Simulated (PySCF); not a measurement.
Gas-phase reaction: ZnF2 + 2 ICl → ZnI2 + F2 + 2 Cl

Computed with PySCF and rigid-rotor harmonic-oscillator thermochemistry at 1 bar. † marks an energy on the PBE0/def2-TZVP geometry and frequencies. CCSD(T) freezes the core. Open shells (unrestricted): Cl (multiplicity 2, electronic degeneracy 6); the rest are closed-shell singlets. Spin-orbit splitting is ignored; it lowers the true energy and changes the entropy of Cl. B3LYP is the form with VWN-RPA correlation. I: scalar-relativistic def2 core potential, no spin-orbit coupling. Zn: all electrons, no relativistic terms. CCSD(T) isn't extrapolated to the basis-set limit; its ΔH°(298 K) is 517.8 kJ in def2-SVP and 722.1 kJ in def2-TZVPP. The harmonic model lacks anharmonicity and excited electronic states, which grow with temperature; levels with a mode under 35 cm⁻¹ are left out. Soft modes under 120 cm⁻¹ make the harmonic entropy rough for ZnI2.

ΔH° and ΔS° at 298 K: B3LYP/def2-TZVP† 610 kJ, 107 J/K; CCSD(T)/def2-TZVPP† 722 kJ, 107 J/K; M06-2X/def2-TZVP† 611 kJ, 107 J/K.

**Question.** With the heat capacities included, give log10 K (1 bar) at 600, 1000, 1200, 1400, 1600 K from B3LYP/def2-TZVP†, CCSD(T)/def2-TZVPP†, M06-2X/def2-TZVP†.

**Answer.** 
```json
[
 {"T (K)": "600", "B3LYP/def2-TZVP†": "-47.4", "CCSD(T)/def2-TZVPP†": "-57.2", "M06-2X/def2-TZVP†": "-47.5"},
 {"T (K)": "1000", "B3LYP/def2-TZVP†": "-26.1", "CCSD(T)/def2-TZVPP†": "-32.0", "M06-2X/def2-TZVP†": "-26.2"},
 {"T (K)": "1200", "B3LYP/def2-TZVP†": "-20.7", "CCSD(T)/def2-TZVPP†": "-25.6", "M06-2X/def2-TZVP†": "-20.8"},
 {"T (K)": "1400", "B3LYP/def2-TZVP†": "-16.9", "CCSD(T)/def2-TZVPP†": "-21.1", "M06-2X/def2-TZVP†": "-17.0"},
 {"T (K)": "1600", "B3LYP/def2-TZVP†": "-14.0", "CCSD(T)/def2-TZVPP†": "-17.7", "M06-2X/def2-TZVP†": "-14.1"}
]
```
